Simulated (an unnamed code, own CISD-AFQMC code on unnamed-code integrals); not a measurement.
C3H4O, SMILES `C1[C@@H]2O[C@H]12` (charge 0, multiplicity 1).

Cartesian coordinates (Å):
```xyz
8

C      0.8532     0.0016     0.2235
C     -0.4235     0.7083    -0.1203
O     -1.2566     0.0220     0.8442
C     -0.4285    -0.7097    -0.0910
H      1.6170    -0.0171    -0.5490
H      1.2066     0.0216     1.2507
H     -0.7789     1.4532    -0.8094
H     -0.7893    -1.4799    -0.7486
```
Charge 0, multiplicity 1.

Frozen-core correlation energies in cc-pVDZ at a geometry from B3LYP-D3(BJ)/def2-TZVP, on an HF energy of -190.66820 Ha (<S^2> = 0.00). Wave-function levels are from the unnamed code, the walk from an own CISD-AFQMC code on the unnamed code integrals (time step 0.005/Ha, trial state from CCSD amplitudes, largest double 0.04).

```csv
level,correlation energy (mHa)
MP2,-589.7
CCSD,-617.3
CCSD(T),-638.7
```

What correlation energy does phaseless AFQMC give, and where does it lie among these levels?

-640.4 ± 0.4 mHa (one standard error). AFQMC minus each level: MP2 -50.7 mHa, CCSD -23.1 mHa, CCSD(T) -1.6 mHa.
